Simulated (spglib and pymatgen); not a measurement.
DyHg3 in P6₃/mmc

Space group P6₃/mmc (No. 194); a = b = 6.603 Å, c = 4.944 Å, α = β = 90.00°, γ = 120.00°

```
atom  site  symmetry       x       y       z
----  ----  --------  ------  ------  ------
Dy      2d      -6m2  0.6667  0.3333  0.2500
Hg      6h       mm2  0.1659  0.3319  0.2500
```

### Question
How many optical modes are there at Γ, of which symmetry, and which show in IR and Raman spectra?

### Answer
Point group 6/mmm, 8 atoms in the primitive cell, 24 modes. Γ = A1g + A2g + 2B1g + E1g + 3E2g + 2A2u + B1u + B2u + 3E1u + E2u. Acoustic: A2u + E1u. IR active: A2u + 2E1u. Raman active: A1g + E1g + 3E2g. Silent: A2g + 2B1g + B1u + B2u + E2u. (Labels as in phonopy's character tables, standard setting.)

Structure: Materials Project mp-864994, relaxed with DFT. Worked out with spglib and pymatgen to 0.01 Å.
